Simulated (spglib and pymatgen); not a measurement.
Space group Cmcm (No. 63); a = 4.494 Å, b = 17.345 Å, c = 11.922 Å, α = β = γ = 90.00°

| atom | site | symmetry | x | y | z |
|---|---|---|---|---|---|
| Cs | 4c | m2m | 0.0000 | 0.2529 | 0.2500 |
| Sm | 4a | 2/m.. | 0.0000 | 0.0000 | 0.0000 |
| Zn | 4c | m2m | 0.0000 | 0.5351 | 0.2500 |
| Te | 8f | m.. | 0.0000 | 0.6198 | 0.0630 |
| Te | 4c | m2m | 0.0000 | 0.0606 | 0.7500 |

Task: Do the factor-group analysis of the Γ-point phonons.

Result: Point group mmm, 12 atoms in the primitive cell, 36 modes. Γ = 5Ag + 4B1g + B2g + 5B3g + 2Au + 7B1u + 7B2u + 5B3u. Acoustic: B1u + B2u + B3u. IR active: 6B1u + 6B2u + 4B3u. Raman active: 5Ag + 4B1g + B2g + 5B3g. Silent: 2Au. (Labels as in phonopy's character tables, standard setting.)

Coordinates from mp-12343 of the Materials Project (computed, not measured). (spglib and pymatgen; tolerance 0.01 Å.)
